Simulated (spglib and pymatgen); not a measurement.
Space group Fm-3m (No. 225); a = b = c = 10.630 Å, α = β = γ = 90.00°

```tsv
atom	site	symmetry	x	y	z
Cs	8c	-43m	0.2500	0.2500	0.2500
Cu	4b	m-3m	0.5000	0.5000	0.5000
Bi	4a	m-3m	0.0000	0.0000	0.0000
Cl	24e	4m.m	0.0000	0.0000	0.2591
```

How many optical modes are there at Γ, of which symmetry, and which show in IR and Raman spectra?

Point group m-3m, 10 atoms in the primitive cell, 30 modes. Γ = A1g + Eg + T1g + 2T2g + 5T1u + T2u. Acoustic: T1u. IR active: 4T1u. Raman active: A1g + Eg + 2T2g. Silent: T1g + T2u. (Labels as in phonopy's character tables, standard setting.)

The structure is the DFT-relaxed one (GGA, GGA+U or r2SCAN) of Materials Project entry mp-1111471. Analysis: spglib and pymatgen, 0.01 Å.
